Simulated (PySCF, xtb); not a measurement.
AlCl2, SMILES [Cl][Al+][Cl], charge +1.

GFN2-xTB (xtb) at its own geometry gives an orbital gap of 4.00 eV.

Coordinates come from a ωB97X-D3(BJ)/def2-TZVP optimisation. The multiplicity is an assumed one; other spin states were not compared. The isomer is the one that the SMILES or the coordinates give; other isomers of the formula were not compared.

Problem. What does PBE/def2-TZVPD in PySCF give? (Estimate from the structure and the level; the computed values follow.)

Solution. gap 4.95 eV (levels -14.51 and -9.56 eV).
